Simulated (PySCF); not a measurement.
Gas-phase reaction: 2 SiH2F = 2 SiH2 + F2

Method: PySCF energies plus ideal-gas RRHO corrections (1 bar). † marks an energy on the PBE0/def2-TZVP geometry and frequencies; other levels use their own. Open shells (unrestricted): SiH2F (multiplicity 2); the rest are closed-shell singlets. SiH2F: computed as isolated molecules; such fragments, hydroxides, amides, oligomers or adducts are transient or little studied in the gas.

LDA/def2-TZVP† gives ΔH°(298 K) = 915 kJ.

Problem. What do M06-2X/def2-TZVP†, BLYP/def2-TZVP†, PBE/def2-SVP give?

Solution. M06-2X/def2-TZVP†: 928 kJ; BLYP/def2-TZVP†: 850 kJ; PBE/def2-SVP: 837 kJ. For scale, ΔH°(298 K) is 915 kJ at this level, 875 kJ at ωB97M-V/def2-TZVP†, and runs from 765 to 1012 kJ over the 20 levels computed.
